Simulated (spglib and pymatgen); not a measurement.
```cif
data_Co6La8O20
_chemical_formula_sum 'La8 Co6 O20'
_space_group_name_H-M_alt 'I4/mmm'
_space_group_IT_number 139
_space_group_name_Hall '-I 4 2'
_cell_length_a 3.87736
_cell_length_b 3.87736
_cell_length_c 28.29072
_cell_angle_alpha 90.000
_cell_angle_beta 90.000
_cell_angle_gamma 90.000
loop_
_atom_site_label
_atom_site_type_symbol
_atom_site_symmetry_multiplicity
_atom_site_Wyckoff_symbol
_atom_site_fract_x
_atom_site_fract_y
_atom_site_fract_z
_atom_site_occupancy
La1 La 4 e 0.00000 0.00000 0.43310 1
La2 La 4 e 0.00000 0.00000 0.30130 1
Co1 Co 4 e 0.00000 0.00000 0.14040 1
Co2 Co 2 a 0.00000 0.00000 0.00000 1
O1 O 8 g 0.00000 0.50000 0.14040 1
O2 O 4 e 0.00000 0.00000 0.06820 1
O3 O 4 e 0.00000 0.00000 0.21910 1
O4 O 4 c 0.00000 0.50000 0.00000 1
```

Describe the stacking of atomic layers parallel to (001) and the surface mesh of an ideal cut.

Surface mesh 3.877 Å × 3.877 Å, angle 90.0°, area 15.03 Å². The stacking repeats (up to a lateral shift) every 14.145 Å. Layers (atoms within 0.1 Å grouped), per mesh:

| layer | height (Å) | atoms | gap to next (Å) |
|---|---|---|---|
| 1 | 0.00 | Co O2 | 1.65 |
| 2 | 1.65 | La | 0.58 |
| 3 | 2.23 | O | 1.75 |
| 4 | 3.97 | O | 0.58 |
| 5 | 4.55 | La | 1.65 |
| 6 | 6.20 | Co O2 | 2.06 |
| 7 | 8.26 | O La | 1.91 |
| 8 | 10.17 | Co O2 | 1.91 |
| 9 | 12.08 | La O | 2.06 |

Structure: Materials Project mp-19196, relaxed with DFT. Worked out with spglib and pymatgen to 0.01 Å.
